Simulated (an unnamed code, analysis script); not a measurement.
# MnAu4: magnetic anisotropy by several levels, part 2 of 2

Aim: the energy of MnAu4 against the direction of its moments, and how it hangs on mesh and method.

unnamed code; PBE, PAW set soft_1.

So far. Step 5 (Collinear start 4: antiferro q=(0,1/2,0) +-): It ends antiferromagnetic, with 4.06 μB on the largest site. Step 7 (The same state on a denser mesh): The run ends ferromagnetic, with a net moment of 4.13 μB a cell.

### 8. Moments along [001], mesh 8×8×8

Level of this step: unnamed-code DFT on spinors with self-consistent spin-orbit coupling, moments typed along an axis; PBE, PAW set soft_1; PAW set soft_1 (unnamed code).

Spin–orbit coupling ties the moments to the lattice. One self-consistent run is made for each direction, alike in all else, and the energies are subtracted.

Contents of input.yaml:

```yaml
crystal:
  lattice:
    - [-3.2652766479, 3.2652766479, 2.0010586799]
    - [3.2652766479, -3.2652766479, 2.0010586799]
    - [3.2652766479, 3.2652766479, -2.0010586799]
  atoms:
    - { symbol: Mn, position: [0.0, 0.0, 0.0], spin: 4.01, spin_axis: [0.0, 0.0, -1.0] }
    - { symbol: Au, position: [0.60154496, 0.79538826, 0.39693323] }
    - { symbol: Au, position: [0.79538826, 0.39845504, 0.1938433] }
    - { symbol: Au, position: [0.20461174, 0.60154496, 0.8061567] }
    - { symbol: Au, position: [0.39845504, 0.20461174, 0.60306677] }
kpoints:
  mp_grid: { grid: [8, 8, 8] }
hamiltonian:
  xc: pbe
  pseudopotentials: { kind: paw_fr, paw: { folder: soft_1 } }
scf:
  occupations: { method: fermi_dirac, width: 0.05 }
  max_iter: 120
  convergence: { dr2_threshold: 1.0e-08 }
  lower_state_search: "off"
basis:
  ecutwfc: 420.0
magnetization:
  noncollinear: true
  spin_orbit: true
output:
  hubbard: { sites: [{ species: Au, l: d }, { species: Mn, l: d }] }
```

Launch:

```console
$ dft run input.yaml --threads 16 --pin off --max-ram 92160MiB --backend cuda --events-out ev --progress --plain --runs-dir out --max-vram 78GiB
```

Numbers of over 12 decimals in the logs are rounded to 6 here.

The program printed:

```text
[...]
Crystal: 5 atoms, lattice volume = 85.341 Å³
Basis set: ecut = 420 eV, 1671 PW (Γ)
Bands: 110, of which v1, the nominal top of the filled ones, is band 91 counted from 1 (90 counted from 0)
Symmetry: 8 space group operations
[...]
k-points: 78 of 512
Projection manifold: j_resolved (fully-relativistic pseudo-atomic orbitals)
[...]
Starting moments: Σ|m| = 4.01 μB on 1 of 5 sites
[...]
SCF iter   1: F=—  HF=-56681.798151 eV  |F-HF|=—  |Δ(HF+E_count)|=         —  Δρ=4.89e-1  dr2=2.94e2  dr2_m=1.70e1  ethr=3.10e-3  |M|=2.12e-1 ∫|m|=3.91e-1 μB  |m|>n=0.0e0 m-floor=0.0e0 τ_xc=0.0e0 mc-row=0.0e0  β_m=0.30  ⟨swp⟩=6.0  Hψ=37884  notcnv=0  defer=245
[...]
spin=Noncollinear: Kerker preconditioning applied to the charge; magnetization (m_x, m_y, m_z) channels mix plain (no charge-response kernel on spin).
SCF iter   2: F=—  HF=-56659.077864 eV  |F-HF|=—  |Δ(HF+E_count)|=    2.27e1  Δρ=2.02e-1  dr2=2.38e1  dr2_m=1.77e-1  ethr=3.10e-3  |M|=3.30e0 ∫|m|=3.39e0 μB  |m|>n=0.0e0 m-floor=0.0e0 τ_xc=1.4e-4 mc-row=0.0e0  β_m=1.00  ⟨swp⟩=4.0  Hψ=19358  notcnv=0  defer=629
[...]
SCF iter   7: F=—  HF=-56654.297731 eV  |F-HF|=—  |Δ(HF+E_count)|=   2.71e-2  Δρ=4.30e-3  dr2=1.03e-2  dr2_m=2.99e-3  ethr=6.41e-4  |M|=4.05e0 ∫|m|=4.41e0 μB  |m|>n=0.0e0 m-floor=0.0e0 τ_xc=4.2e-3 mc-row=0.0e0  β_m=0.30  ⟨swp⟩=2.6  Hψ=9767  notcnv=0  defer=762
[...]
spin-set hold released at iteration 7 (site moments contracting): the magnetisation degrees of freedom join the quasi-Newton model from the next iteration; the mixer history was flushed
SCF iter   8: F=—  HF=-56654.360974 eV  |F-HF|=—  |Δ(HF+E_count)|=   6.32e-2  Δρ=4.26e-3  dr2=3.59e-3  dr2_m=3.55e-3  ethr=1.13e-5  |M|=4.07e0 ∫|m|=4.44e0 μB  |m|>n=0.0e0 m-floor=0.0e0 τ_xc=4.3e-3 mc-row=0.0e0  β_m=0.65  ⟨swp⟩=2.4  Hψ=17340  notcnv=0  defer=637
[...]
SCF iter  11: F=—  HF=-56654.433325 eV  |F-HF|=—  |Δ(HF+E_count)|=   1.46e-3  Δρ=2.17e-4  dr2=4.13e-5  dr2_m=4.80e-6  ethr=2.70e-7  |M|=4.12e0 ∫|m|=4.50e0 μB  |m|>n=0.0e0 m-floor=0.0e0 τ_xc=4.4e-3 mc-row=0.0e0  β_m=0.77  ⟨swp⟩=2.0  Hψ=14656  notcnv=0  defer=664
[...]
SCF 1 converged in 16 iterations: F = -56654.433183 eV  dr2 = 1.12e-9
[...]
SCF converged after 16 iterations
[...]
--- Occupation matrices: 5 shells (Löwdin-built; ε = 2.00e-2, provisional) ---
  Mn0 d_3D: site group C4h (4/m)
  Mn0 d_3D spinor Tr n = 5.5987  λ = 0.106 0.115 0.152 0.183 0.185 0.960 0.963 0.969 0.982 0.984  [2× z2 0.50 (Eg 0.96) E1/2g(0.50) | xy 0.89 (T2g 0.91) E3/2g(1.00) | 2× xz 0.50 (T2g 1.00) E1/2g(0.50) | 5× xz 0.20 (T2g 0.60) E3/2g(0.60)]
  Au1 d_5D: site group Cs (m)
  Au1 d_5D spinor Tr n = 9.7040  λ = 0.950 0.953 0.960 0.962 0.966 0.969 0.982 0.985 0.987 0.989  [10× z2 0.20 (T2g 0.60) E1/2(1.00)]
  Au2 d_5D: site group Cs (m)
[...]
Au3 d_5D: site group Cs (m)
[...]
Au4 d_5D: site group Cs (m)
[...]
Tr n, λ and their labels are of the run-group-symmetrised matrices; stabiliser: 8 of 16 elements of G0×{1,Θ} (closed), max defect 3.8e-15 at τ = 4.2e-3
```

It took 4.5 s on 1 × NVIDIA GB200 with 16 threads of Arm Neoverse V2, shared host; peak memory 1.7 GiB.

It ends ferromagnetic, with 4.00 μB on the largest site. The orbital moment of Mn no. 1 has a size of 0.0043 μB.

Orbital moment of the d or f shell by atom:

```
atom  x (μB)  y (μB)   z (μB)    size
 Mn1  0.0000  0.0000   0.0043  0.0043
 Au2  0.0000  0.0000  -0.0101  0.0101
 Au3  0.0000  0.0000  -0.0101  0.0101
 Au4  0.0000  0.0000  -0.0101  0.0101
 Au5  0.0000  0.0000  -0.0101  0.0101
```

### 9. Moments along [100], mesh 8×8×8

input.yaml, as its differences from that of step 8:

```diff
@@ -6,3 +6,3 @@
   atoms:
-    - { symbol: Mn, position: [0.0, 0.0, 0.0], spin: 4.01, spin_axis: [0.0, 0.0, -1.0] }
+    - { symbol: Mn, position: [0.0, 0.0, 0.0], spin: 4.01, spin_axis: [1.0, 0.0, 0.0] }
     - { symbol: Au, position: [0.60154496, 0.79538826, 0.39693323] }
```

The program printed:

```text
[...]
concurrent solve slots: 15 of 16 are kept, ahead of what memory takes: no pass of the eigensolver takes more rounds on 15
[...]
Crystal: 5 atoms, lattice volume = 85.341 Å³
Basis set: ecut = 420 eV, 1671 PW (Γ)
Bands: 110, of which v1, the nominal top of the filled ones, is band 91 counted from 1 (90 counted from 0)
Symmetry: 2 space group operations + 2 with time reversal
[...]
k-points: 150 of 512 (time reversal used)
[...]
SCF 1 converged in 16 iterations: F = -56654.433283 eV  dr2 = 1.16e-9
[...]
SCF converged after 16 iterations
[...]
--- Occupation matrices: 5 shells (Löwdin-built; ε = 2.00e-2, provisional) ---
  Mn0 d_3D: site group C4h (4/m)
[...]
Au1 d_5D: site group Cs (m)
[...]
Au2 d_5D: site group Cs (m)
[...]
Au3 d_5D: site group Cs (m)
[...]
Au4 d_5D: site group Cs (m)
[...]
```

The job ended after 7.1 s (1 × NVIDIA GB200 with 16 threads; peak memory 2 GiB).

It ends ferromagnetic, with 4.00 μB on the largest site, -0.0993 meV from the first direction. The orbital moment of Mn no. 1 has a size of 0.0054 μB.

### 10. Moments along [110], mesh 8×8×8

input.yaml, as its differences from that of step 9:

```diff
@@ -6,3 +6,3 @@
   atoms:
-    - { symbol: Mn, position: [0.0, 0.0, 0.0], spin: 4.01, spin_axis: [1.0, 0.0, 0.0] }
+    - { symbol: Mn, position: [0.0, 0.0, 0.0], spin: 4.01, spin_axis: [0.707107, -0.707107, 0.0] }
     - { symbol: Au, position: [0.60154496, 0.79538826, 0.39693323] }
```

The program printed:

```text
[...]
Crystal: 5 atoms, lattice volume = 85.341 Å³
Basis set: ecut = 420 eV, 1671 PW (Γ)
Bands: 110, of which v1, the nominal top of the filled ones, is band 91 counted from 1 (90 counted from 0)
Symmetry: 2 space group operations + 2 with time reversal
[...]
k-points: 150 of 512 (time reversal used)
Projection manifold: j_resolved (fully-relativistic pseudo-atomic orbitals)
[...]
Starting moments: Σ|m| = 4.01 μB on 1 of 5 sites
[...]
SCF 1 converged in 16 iterations: F = -56654.433280 eV  dr2 = 1.16e-9
[...]
SCF converged after 16 iterations
[...]
--- Occupation matrices: 5 shells (Löwdin-built; ε = 2.00e-2, provisional) ---
  Mn0 d_3D: site group C4h (4/m)
[...]
Au1 d_5D: site group Cs (m)
[...]
Au2 d_5D: site group Cs (m)
[...]
Au3 d_5D: site group Cs (m)
[...]
Au4 d_5D: site group Cs (m)
[...]
```

It took 6.9 s on 1 × NVIDIA GB200 with 16 threads; peak memory 2.1 GiB; 67 s of CPU time.

It ends ferromagnetic, with 4.00 μB on the largest site, -0.0967 meV from the first direction. The orbital moment of Mn no. 1 has a size of 0.0054 μB.

### 11. Moments along [001], mesh 11×11×11

The anisotropy is a small difference of large sums over k, so the mesh is changed to 11×11×11.

input.yaml, as its differences from that of step 10:

```diff
@@ -6,3 +6,3 @@
   atoms:
-    - { symbol: Mn, position: [0.0, 0.0, 0.0], spin: 4.01, spin_axis: [0.707107, -0.707107, 0.0] }
+    - { symbol: Mn, position: [0.0, 0.0, 0.0], spin: 4.01, spin_axis: [0.0, 0.0, -1.0] }
     - { symbol: Au, position: [0.60154496, 0.79538826, 0.39693323] }
@@ -12,3 +12,3 @@
 kpoints:
-  mp_grid: { grid: [8, 8, 8] }
+  mp_grid: { grid: [11, 11, 11] }
 hamiltonian:
```

The program printed:

```text
[...]
Crystal: 5 atoms, lattice volume = 85.341 Å³
Basis set: ecut = 420 eV, 1671 PW (Γ)
Bands: 110, of which v1, the nominal top of the filled ones, is band 91 counted from 1 (90 counted from 0)
Symmetry: 8 space group operations
[...]
k-points: 186 of 1331
Projection manifold: j_resolved (fully-relativistic pseudo-atomic orbitals)
[...]
Starting moments: Σ|m| = 4.01 μB on 1 of 5 sites
[...]
SCF 1 converged in 16 iterations: F = -56654.431348 eV  dr2 = 1.36e-9
[...]
SCF converged after 16 iterations
[...]
--- Occupation matrices: 5 shells (Löwdin-built; ε = 2.00e-2, provisional) ---
  Mn0 d_3D: site group C4h (4/m)
[...]
Au1 d_5D: site group Cs (m)
[...]
Au2 d_5D: site group Cs (m)
[...]
Au3 d_5D: site group Cs (m)
[...]
Au4 d_5D: site group Cs (m)
[...]
```

Wall time 8.5 s (1 × NVIDIA GB200 with 16 threads); peak memory 2.3 GiB; 87 s of CPU time.

It ends ferromagnetic, with 4.00 μB on the largest site. The orbital moment of Mn no. 1 has a size of 0.0052 μB.

### 12. Moments along [001], mesh 15×15×15

The anisotropy is a small difference of large sums over k, so the mesh is changed to 15×15×15.

input.yaml, as its differences from that of step 11:

```diff
@@ -12,3 +12,3 @@
 kpoints:
-  mp_grid: { grid: [11, 11, 11] }
+  mp_grid: { grid: [15, 15, 15] }
 hamiltonian:
```

The program printed:

```text
[...]
Crystal: 5 atoms, lattice volume = 85.341 Å³
Basis set: ecut = 420 eV, 1671 PW (Γ)
Bands: 110, of which v1, the nominal top of the filled ones, is band 91 counted from 1 (90 counted from 0)
Symmetry: 8 space group operations
[...]
k-points: 456 of 3375
Projection manifold: j_resolved (fully-relativistic pseudo-atomic orbitals)
[...]
Starting moments: Σ|m| = 4.01 μB on 1 of 5 sites
[...]
SCF 1 converged in 16 iterations: F = -56654.430076 eV  dr2 = 1.15e-9
[...]
SCF converged after 16 iterations
[...]
--- Occupation matrices: 5 shells (Löwdin-built; ε = 2.00e-2, provisional) ---
  Mn0 d_3D: site group C4h (4/m)
[...]
Au1 d_5D: site group Cs (m)
[...]
Au2 d_5D: site group Cs (m)
[...]
Au3 d_5D: site group Cs (m)
[...]
Au4 d_5D: site group Cs (m)
[...]
```

Run time: 19 s. Hardware: 1 × NVIDIA GB200 with 16 threads; peak memory 3.9 GiB; 3.8 min of CPU time.

It ends ferromagnetic, with 3.99 μB on the largest site. The orbital moment of Mn no. 1 has a size of 0.0063 μB.

The spin–orbit runs not shown (7) differ from those above in the direction alone.

### 13. Levels side by side

Directions (Cartesian, up to a sign that does not matter): [001] = (0, 0, -1); [100] = (1, 0, 0); [110] = (0.707, -0.707, 0); 45 degrees from [001] = (0.707, 0, -0.707).

Energies by direction:

| method | basis | mesh | smearing (eV) | E [001] (meV/cell) | E [100] (meV/cell) | E [110] (meV/cell) | E 45 degrees from [001] (meV/cell) | cost of the runs that converged (minutes on one GPU) |
| --- | --- | --- | --- | --- | --- | --- | --- | --- |
| self-consistent | PAW set soft_1 | 8x8x8 | 0.05 | 0 | -0.0993 | -0.0967 | -0.0524 | 0.4912 |
| self-consistent | PAW set soft_1 | 11x11x11 | 0.05 | 0 | -0.0243 | -0.0254 | -0.0107 | 1.079 |
| self-consistent | PAW set soft_1 | 15x15x15 | 0.05 | 0 | 0.0736 | 0.0748 | 0.0345 | 2.627 |

Atoms are numbered from 1 in the order of the input (the log counts from 0); those that repeat these sizes, with either sign, are left out. Spin and orbital moments of the d and f shells:

```csv
method,basis,mesh,direction,atom,shell spin along it (μB),orbital moment along it (μB)
self-consistent,PAW set soft_1,8x8x8,[001],Mn no. 1,4.115,-0.0043
self-consistent,PAW set soft_1,8x8x8,[001],Au no. 2,0.047,0.0101
self-consistent,PAW set soft_1,8x8x8,[100],Mn no. 1,4.115,-0.0051
self-consistent,PAW set soft_1,8x8x8,[100],Au no. 2,0.047,0.0101
self-consistent,PAW set soft_1,8x8x8,[100],Au no. 3,0.0468,0.0094
self-consistent,PAW set soft_1,8x8x8,[110],Mn no. 1,4.115,-0.0051
self-consistent,PAW set soft_1,8x8x8,[110],Au no. 2,0.0471,0.0117
self-consistent,PAW set soft_1,8x8x8,[110],Au no. 3,0.0468,0.0078
self-consistent,PAW set soft_1,8x8x8,45 degrees from [001],Mn no. 1,4.115,-0.0047
self-consistent,PAW set soft_1,8x8x8,45 degrees from [001],Au no. 2,0.047,0.0101
self-consistent,PAW set soft_1,11x11x11,[001],Mn no. 1,4.112,-0.0052
self-consistent,PAW set soft_1,11x11x11,[001],Au no. 2,0.0465,0.0097
self-consistent,PAW set soft_1,11x11x11,[100],Mn no. 1,4.112,-0.0054
self-consistent,PAW set soft_1,11x11x11,[100],Au no. 2,0.0466,0.0098
self-consistent,PAW set soft_1,11x11x11,[100],Au no. 3,0.0464,0.0093
self-consistent,PAW set soft_1,11x11x11,[110],Mn no. 1,4.112,-0.0053
self-consistent,PAW set soft_1,11x11x11,[110],Au no. 2,0.0466,0.0116
self-consistent,PAW set soft_1,11x11x11,[110],Au no. 3,0.0463,0.0076
self-consistent,PAW set soft_1,11x11x11,45 degrees from [001],Mn no. 1,4.112,-0.0053
self-consistent,PAW set soft_1,11x11x11,45 degrees from [001],Au no. 2,0.0465,0.0098
self-consistent,PAW set soft_1,11x11x11,45 degrees from [001],Au no. 3,0.0465,0.0095
self-consistent,PAW set soft_1,15x15x15,[001],Mn no. 1,4.108,-0.0063
self-consistent,PAW set soft_1,15x15x15,[001],Au no. 2,0.046,0.0093
self-consistent,PAW set soft_1,15x15x15,[100],Mn no. 1,4.109,-0.0063
self-consistent,PAW set soft_1,15x15x15,[100],Au no. 2,0.0461,0.0098
self-consistent,PAW set soft_1,15x15x15,[100],Au no. 3,0.0459,0.0091
self-consistent,PAW set soft_1,15x15x15,[110],Mn no. 1,4.109,-0.0062
self-consistent,PAW set soft_1,15x15x15,[110],Au no. 2,0.0461,0.0114
self-consistent,PAW set soft_1,15x15x15,[110],Au no. 3,0.0458,0.0075
self-consistent,PAW set soft_1,15x15x15,45 degrees from [001],Mn no. 1,4.109,-0.0063
self-consistent,PAW set soft_1,15x15x15,45 degrees from [001],Au no. 2,0.0461,0.0095
```

### 14. Outcome

| Property | Result |
| --- | --- |
| easy direction among those tried, spin–orbit part | not resolved |
| hardest less easiest direction, mesh 15x15x15 | 0.0748 meV a cell of 5 atoms |
| orbital moment of Mn no. 1 along its axis, moments [001] | -0.0063 μB |

What this shows: The easy direction is not settled; the finest level favours [001], by 0.0748 meV a cell against the hardest one tried, on the mesh 15x15x15. The levels disagree on the spin–orbit part's easy direction. E([100]) − E([001]) runs from -0.0993 to 0.0736 meV over the levels, while their cost spans 0.49 to 2.6 minutes on one GPU. On Mn no. 1 the orbital moment's part along the typed axis, for moments [001], is opposed to the spin, 0.15 % of it. Only a few collinear orders of small cells were compared at the start, and the real order can be another. Magnetic dipole terms are not in these energies. Point dipoles of the size of the site spins, for a spherical sample, add 0.019 meV for «[100]», 0.019 meV for «[110]» and 0.0093 meV for «45 degrees from [001]» against «[001]», which leaves the lowest direction as it is. Energies are free energies at a smearing of 0.05 eV, and with partly filled levels differences shift, at times strongly, as the smearing goes to zero. In doubt: the program's search for lower states was switched off, so a lower magnetic state than those reached may exist.

[Logs and program files are shortened in this print: banners, set-up blocks, solver, clock and traceback lines can be left out without a mark of their own.]

[Logs are printed without paths, hosts, clocks, repeated set-up lines and the standing remarks that a program may print on its own settings, such as how far it seeks lower states.]

[Hosts, paths, dates, database ids (printed as entryN), source tags and the programs' standing remarks are cut or masked in the printed files.]
